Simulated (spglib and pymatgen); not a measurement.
Simulated powder pattern, Cu Kα1, λ = 1.54056 Å (kinematic, ideal powder, no thermal factors, no anomalous dispersion; the 14 strongest lines at most, above 1 %, up to 2θ = 90°):

```json
[
 {"2θ (°)": "21.66", "I/Imax (%)": "21"},
 {"2θ (°)": "21.77", "I/Imax (%)": "20"},
 {"2θ (°)": "21.90", "I/Imax (%)": "19"},
 {"2θ (°)": "30.89", "I/Imax (%)": "96"},
 {"2θ (°)": "30.99", "I/Imax (%)": "98"},
 {"2θ (°)": "31.07", "I/Imax (%)": "100"},
 {"2θ (°)": "44.14", "I/Imax (%)": "28"},
 {"2θ (°)": "44.37", "I/Imax (%)": "28"},
 {"2θ (°)": "44.65", "I/Imax (%)": "26"},
 {"2θ (°)": "54.95", "I/Imax (%)": "42"},
 {"2θ (°)": "55.10", "I/Imax (%)": "43"},
 {"2θ (°)": "55.28", "I/Imax (%)": "43"},
 {"2θ (°)": "64.38", "I/Imax (%)": "17"},
 {"2θ (°)": "81.73", "I/Imax (%)": "16"}
]
```

### Question
To which candidate does the pattern belong?
(A) K4Hf5O12, P-3m1 (No. 164), a = b = 5.7657 Å, c = 10.3244 Å, α = β = 90.00°, γ = 120.00°
(B) Gd2Hf2O7, Fd-3m, origin choice 1 (No. 227), a = b = c = 10.5119 Å, α = β = γ = 90.00°
(C) Sr2Tl2O5, Cmc2₁ (No. 36), a = 3.5228 Å, b = 11.5482 Å, c = 13.9411 Å, α = β = γ = 90.00°
(D) SrHfO3, Cmcm (No. 63), a = 8.1114 Å, b = 8.2005 Å, c = 8.1593 Å, α = β = γ = 90.00°

### Answer
D, SrHfO3, Cmcm (No. 63), a = 8.1114 Å, b = 8.2005 Å, c = 8.1593 Å, α = β = γ = 90.00°

Other candidates: Gd2Hf2O7, DFT-relaxed, Materials Project mp-1190245; Sr2Tl2O5, DFT-relaxed, Materials Project mp-1218526; K4Hf5O12, DFT-relaxed, Materials Project mp-974482.

Coordinates from mp-4673 of the Materials Project (computed, not measured). (spglib and pymatgen; tolerance 0.01 Å.)
